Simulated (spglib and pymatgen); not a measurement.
# Sr$_{2}$LuBiO$_{6}$ in P2₁/c

Space group P2₁/c (No. 14); a = 5.9067 Å, b = 6.0073 Å, c = 10.2676 Å, α = 90.00°, β = 125.02°, γ = 90.00°

| atom | site | symmetry | x | y | z |
|---|---|---|---|---|---|
| Sr | 4e | 1 | 0.2401 | 0.4591 | 0.2498 |
| Lu | 2d | -1 | 0.5000 | 0.0000 | 0.5000 |
| Bi | 2a | -1 | 0.0000 | 0.0000 | 0.0000 |
| O | 4e | 1 | 0.7564 | 0.2055 | 0.0457 |
| O | 4e | 1 | 0.1565 | 0.2111 | 0.4536 |
| O | 4e | 1 | 0.3333 | 0.0287 | 0.2465 |

Q: Do the factor-group analysis of the Γ-point phonons.

A: Point group 2/m, 20 atoms in the primitive cell, 60 modes. Γ = 12Ag + 12Bg + 18Au + 18Bu. Acoustic: Au + 2Bu. IR active: 17Au + 16Bu. Raman active: 12Ag + 12Bg. Silent: none. (Labels as in phonopy's character tables, standard setting.)

Structure: Materials Project mp-23100, relaxed with DFT. Worked out with spglib and pymatgen to 0.01 Å.
